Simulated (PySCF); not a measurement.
Gas-phase reaction: 2 InI₃ + InH₃ → 3 InH + 3 I₂

Method: PySCF energies plus ideal-gas RRHO corrections (1 bar). † marks an energy on the PBE0/def2-TZVP geometry and frequencies. CCSD(T) freezes the core. All species are closed-shell singlets. B3LYP is the form with VWN-RPA correlation. I, In: scalar-relativistic def2 core potential, no spin-orbit coupling. InH₃, InH: computed as isolated molecules; such fragments, hydroxides, amides, oligomers or adducts are transient or little studied in the gas. CCSD(T) isn't extrapolated to the basis-set limit; its ΔH°(298 K) is 881.5 kJ in def2-SVP and 854.4 kJ in def2-TZVPP. The harmonic model lacks anharmonicity and excited electronic states, which grow with temperature; levels with a mode under 35 cm⁻¹ are left out. Soft modes under 120 cm⁻¹ make the harmonic entropy rough for InI₃.

ΔH° and ΔS° at 298 K: B3LYP/def2-TZVP† 732 kJ, 376 J/K; CCSD(T)/def2-SVP† 882 kJ, 376 J/K; CCSD(T)/def2-TZVPP† 854 kJ, 376 J/K.

With the heat capacities included, give log10 K (1 bar) at 600, 1200, 1400, 1800, 2500 K from B3LYP/def2-TZVP†, CCSD(T)/def2-SVP†, CCSD(T)/def2-TZVPP†.


```
T (K)  B3LYP/def2-TZVP†  CCSD(T)/def2-SVP†  CCSD(T)/def2-TZVPP†
-----  ----------------  -----------------  -------------------
600               -44.2              -57.2                -54.9
1200              -12.7              -19.2                -18.1
1400               -8.3              -13.9                -12.9
1800               -2.4               -6.8                 -6.0
2500                3.2                0.1                  0.7
```
